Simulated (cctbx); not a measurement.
**Lattice, Laue class and space group of a new crystal**

Cell: a = 12.4730 Å, b = 6.7570 Å, c = 8.5560 Å, α = 90.00°, β = 130.74°, γ = 90.00°. Expected content of the cell: Br16 Cr4.

Simulated single-crystal data (cctbx): Cu Kα, λ = 1.54184 Å, to d = 0.83 Å, 50 % of the full sphere, strongest reflection 40000 counts, noise from counting, a 3 % proportional error and a noise floor of 4 counts (s.d.); no absorption.

A first pass over the reflections prints:

```text
1979 reflections to d = 0.830 A
centring   violations  <I/sigma> of those
    A        428 of   975      8.6
    B        428 of   976      8.5
    C          0 of   987     -0.0
    I        415 of   980      8.2
    R        586 of  1326      8.6
    F        428 of  1469      5.7
Laue class    unique    Rint  (classes that these axes allow; Friedel mates merged)
C 1 2/m 1         502   0.025
space group    extra absences  I>4sigma  <I/sigma>
C 1 2 1                 0          0         -  acentric
C 1 m 1                 0          0         -  acentric
C 1 2/m 1               0          0         -  centric
Wilson B = 1.68 A^2   <|E^2-1|> = 1.019 (0.968 centric, 0.736 acentric)   E^2>4: 6.1 %
shell (A)         n   <I/sigma>
 6.48 - 1.65     67     25.4
 1.65 - 1.32     65     22.5
 1.32 - 1.15     62     20.8
 1.15 - 1.05     62     23.5
 1.05 - 0.97     60     23.5
 0.97 - 0.91     57     20.5
 0.91 - 0.87     65     19.4
 0.87 - 0.83     64     18.4
```

Q: Read the symmetry from these tables.

The reflections that C centring forbids are absent (⟨I/σ⟩ near 0), so the lattice is C.

Only C 1 2/m 1 fits these axes (Rint 0.025); a search for a hidden higher lattice was not made.

3 settings pass the absence test. No glide or screw absences show, which leaves C 1 2 1, C 1 m 1 and C 1 2/m 1.

⟨|E²−1|⟩ = 1.019 leans to a centrosymmetric structure. The Wilson B of 1.68 Å² means U ≈ 0.0213 Å².

The true group is C2/m (no. 12), Laue class 2/m, centrosymmetric. The tables only narrow the choice to the tied entries; cell content, site symmetry and trial solutions must settle it.

The model was made for the exercise: a known structure type with other elements put in, its volume estimated, not relaxed; displacement parameters are assumed.

Cost of the run (cctbx, space-group search, CrBr4): 0.4 s of wall time on 1 thread of Arm Neoverse N1, shared host.

[Logs are printed without paths, hosts, clocks, repeated set-up lines and the standing remarks that a program may print on its own settings, such as how far it seeks lower states.]
